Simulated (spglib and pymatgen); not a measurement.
ErPt in Pnma

Space group Pnma (No. 62); a = 6.8939 Å, b = 4.4887 Å, c = 5.4830 Å, α = β = γ = 90.00°

```
atom  site  symmetry       x       y       z
----  ----  --------  ------  ------  ------
Er      4c       .m.  0.1822  0.2500  0.6412
Pt      4c       .m.  0.0435  0.2500  0.1561
```

The cell is strained by -3 % along [110]; perpendicular directions and fractional coordinates are kept.

Q: Which space group has the crystal after this change?

A: Monoclinic, point group 2/m (order 4, from 8), Pearson symbol mP8. (No energy is implied.) Sites in one of the equivalent settings:

Space group P2₁/c (No. 14); a = 4.4490 Å, b = 5.4830 Å, c = 6.7494 Å, α = γ = 90.00°, β = 91.60°

```tsv
atom	site	symmetry	x	y	z
Er	4e	1	0.2500	0.6412	0.1822
Pt	4e	1	0.2500	0.1561	0.0435
```

Coordinates from mp-1025444 of the Materials Project (computed, not measured). (spglib and pymatgen; tolerance 0.01 Å.)
